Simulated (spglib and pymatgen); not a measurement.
Space group P6₃/mmc (No. 194); a = 3.381 Å, b = 3.381 Å, c = 14.990 Å, α = 90.00°, β = 90.00°, γ = 120.00°

| atom | site | symmetry | x | y | z |
|---|---|---|---|---|---|
| Zr | 4f | 3m. | 0.6667 | 0.3333 | 0.0820 |
| Tl | 2c | -6m2 | 0.3333 | 0.6667 | 0.2500 |
| C | 2a | -3m. | 0.0000 | 0.0000 | 0.0000 |

All C atoms are moved by 0.15 Å along [100], the rest is kept.

Task: Give the symmetry of the changed crystal and its independent sites.

Result: Orthorhombic, point group mm2 (order 4, from 24), Pearson symbol oS16. (No energy is implied.) Sites in one of the equivalent settings:

Space group Ama2 (No. 40); a = 14.9904 Å, b = 5.8556 Å, c = 3.3807 Å, α = β = γ = 90.00°

```csv
atom,site,symmetry,x,y,z
Zr,8c,1,0.0820,0.3333,0.0000
Tl,4b,m..,0.2500,0.1667,0.5000
C,4a,..2,0.0000,0.0000,0.0444
```

The structure is the DFT-relaxed one (GGA, GGA+U or r2SCAN) of Materials Project entry mp-1025524. Worked out with spglib and pymatgen to 0.01 Å.
